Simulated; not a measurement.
Worked example: relaxation of the atoms of B4Rh5 (P1, 18 atoms in the cell).

Method: LDA (PW92), default PAW files made with PBE (plane waves).

Input:

Input for the program:
```yaml
crystal:
  lattice:
    - [3.32321000, 0.00000000, 0.00000000]
    - [-1.66160500, 2.87798400, 0.00000000]
    - [0.00000000, 0.00000000, 20.29893000]
  atoms:
    - { symbol: B, position: [0.65621200, 0.33057900, 0.08522700] }
    - { symbol: B, position: [0.32988900, 0.66531800, 0.91452500] }
    - { symbol: B, position: [0.33383900, 0.67591800, 0.58649900] }
    - { symbol: B, position: [0.64870100, 0.33197000, 0.41609200] }
    - { symbol: B, position: [0.67090000, 0.33983000, 0.30272900] }
    - { symbol: B, position: [0.33302400, 0.66745800, 0.69626000] }
    - { symbol: B, position: [0.33839600, 0.67599100, 0.80336700] }
    - { symbol: B, position: [0.67498200, 0.33893600, 0.19506600] }
    - { symbol: Rh, position: [0.00262600, -0.00485200, 0.85330700] }
    - { symbol: Rh, position: [0.00850800, 0.00164500, 0.14850800] }
    - { symbol: Rh, position: [-0.00194400, -0.00820700, 0.35255300] }
    - { symbol: Rh, position: [0.00513400, 0.00150400, 0.64818800] }
    - { symbol: Rh, position: [0.66240800, 0.32944300, 0.95212500] }
    - { symbol: Rh, position: [0.32641900, 0.66985200, 0.04542400] }
    - { symbol: Rh, position: [0.34264300, 0.65618700, 0.45168900] }
    - { symbol: Rh, position: [0.66215000, 0.32635100, 0.54698100] }
    - { symbol: Rh, position: [0.66161800, 0.32690200, 0.75151600] }
    - { symbol: Rh, position: [0.34449600, 0.67517600, 0.24994200] }
kpoints:
  mp_grid: { grid: [7, 7, 1] }
hamiltonian:
  xc: lda
  pseudopotentials: { kind: paw }
scf:
  occupations: { method: cold, width: 0.01 Ry }
  convergence: { dr2_threshold: 1.0e-03 eV }
relax:
  f_tol: 0.03
output:
  forces: true
  eigenvalues: true
  stress: true
```

Output, abridged:

```
   [... SCF lines of the steps left out ...]
relax step   1: F+E_penalty+E_count = -63991.19596215 eV  Δ(F+E_penalty+E_count) = +0.000e0 eV  max|allowed force component| = 1.410e0 eV/Å  Δτ_max = 0.0000 Å  (5 SCF iters, accepted)
relax step   2: F+E_penalty+E_count = -63991.30252922 eV  Δ(F+E_penalty+E_count) = -1.066e-1 eV  max|allowed force component| = 7.422e-1 eV/Å  Δτ_max = 0.0554 Å  (4 SCF iters, accepted)
relax step   3: F+E_penalty+E_count = -63991.35271287 eV  Δ(F+E_penalty+E_count) = -5.018e-2 eV  max|allowed force component| = 1.579e-2 eV/Å  Δτ_max = 0.0756 Å  (4 SCF iters, accepted)
solved again in the potential of the output density, not every published eigenvalue holds within its bar: 631 eigenvalues moved, the lowest at band 0 …
Stability not checked (fill_not_monotonic)
Free energy (F): -63991.352713 eV
Internal energy: -63991.368805 eV  (E = F + TS)
E sigma→0 (E₀):  -63991.358077 eV
Entropy (-TS):   0.016092 eV (0.894 meV/atom)
Fermi energy:    18.330859 eV
--- Forces (eV/Å), atoms counted from 1 ---
  atom   1  B     -0.00053828    -0.00017647    -0.01505221
   [... lines left out ...]
    - { symbol: Rh, position: [0.3330423404336527, 0.6664802944105604, 0.4525246060599641] }
    - { symbol: Rh, position: [0.6664511540403798, 0.33346981270070175, 0.5475000334823197] }
    - { symbol: Rh, position: [0.6666262216831385, 0.3332713516064775, 0.750043162068663] }
    - { symbol: Rh, position: [0.33376427490984306, 0.6668274060561925, 0.24994448965323812] }
```

The run converged. 

Summary of the result:
| Quantity | Result |
|---|---|
| Free energy E − TS (on the zero of these files) | -63991.3527 eV |
| Fermi level (on the code's own zero) | 18.33 eV |
| Pressure | -10.30 GPa |
| Largest force (vector length) | 0.016 eV/Å |
| Relaxation steps | 3 |

The starting cell comes from a database of computed structures (which also holds hypothetical and non-ambient phases and stackings), without a prior relaxation at this level. For this run, on top of that: atoms moved at random. Spin polarisation is off. The program's pressure includes its estimate of the finite-basis (Pulay) stress.

Cost on one core of a shared machine: roughly 2 min.
